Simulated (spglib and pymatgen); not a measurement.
# Tl₂Pt₅S₆: a form to analyse

Data:

```cif
data_Pt10S12Tl4
_chemical_formula_sum 'Tl4 Pt10 S12'
_space_group_name_H-M_alt 'P 1'
_space_group_IT_number 1
_cell_length_a 7.01098
_cell_length_b 7.01398
_cell_length_c 12.40201
_cell_angle_alpha 90.000
_cell_angle_beta 116.262
_cell_angle_gamma 90.000
loop_
_space_group_symop_operation_xyz
  'x, y, z'
loop_
_atom_site_label
_atom_site_type_symbol
_atom_site_fract_x
_atom_site_fract_y
_atom_site_fract_z
_atom_site_occupancy
Tl1 Tl 0.66275 0.21181 0.54593 1
Tl2 Tl 0.33725 0.78819 0.45407 1
Tl3 Tl 0.33725 0.71181 0.95407 1
Tl4 Tl 0.66275 0.28819 0.04593 1
Pt1 Pt 0.49939 0.68855 0.75477 1
Pt2 Pt 0.50061 0.31145 0.24523 1
Pt3 Pt 0.50061 0.18855 0.74523 1
Pt4 Pt 0.49939 0.81145 0.25477 1
Pt5 Pt 0.99954 0.92865 0.73227 1
Pt6 Pt 0.00046 0.07135 0.26773 1
Pt7 Pt 0.00046 0.42865 0.76773 1
Pt8 Pt 0.99954 0.57135 0.23227 1
Pt9 Pt 0.00000 0.00000 0.00000 1
Pt10 Pt 0.00000 0.50000 0.50000 1
S1 S 0.15395 0.15852 0.88790 1
S2 S 0.84605 0.84148 0.11210 1
S3 S 0.84605 0.65852 0.61210 1
S4 S 0.15395 0.34148 0.38790 1
S5 S 0.25755 0.06480 0.19322 1
S6 S 0.74245 0.93520 0.80678 1
S7 S 0.74245 0.56480 0.30678 1
S8 S 0.25755 0.43520 0.69322 1
S9 S 0.25639 0.94189 0.66410 1
S10 S 0.74361 0.05811 0.33590 1
S11 S 0.74361 0.44189 0.83590 1
S12 S 0.25639 0.55811 0.16410 1
```

**Question.** Reduce this cell to its standard setting and name the space group.

**Answer.** Monoclinic, point group 2/m, Pearson symbol mP26; the primitive cell holds 26 atoms. Sites, in one of the equivalent choices of origin:

Space group P2₁/c (No. 14); a = 7.011 Å, b = 7.014 Å, c = 12.402 Å, α = γ = 90.00°, β = 116.26°

```csv
atom,site,symmetry,x,y,z
Tl,4e,1,0.6627,0.2882,0.0459
Pt,4e,1,0.5006,0.3115,0.2452
Pt,4e,1,0.0005,0.0714,0.2677
Pt,2a,-1,0.0000,0.0000,0.0000
S,4e,1,0.1540,0.3415,0.3879
S,4e,1,0.2576,0.0648,0.1932
S,4e,1,0.2564,0.5581,0.1641
```

Coordinates from mp-28805 of the Materials Project (computed, not measured). (spglib and pymatgen; tolerance 0.01 Å.)
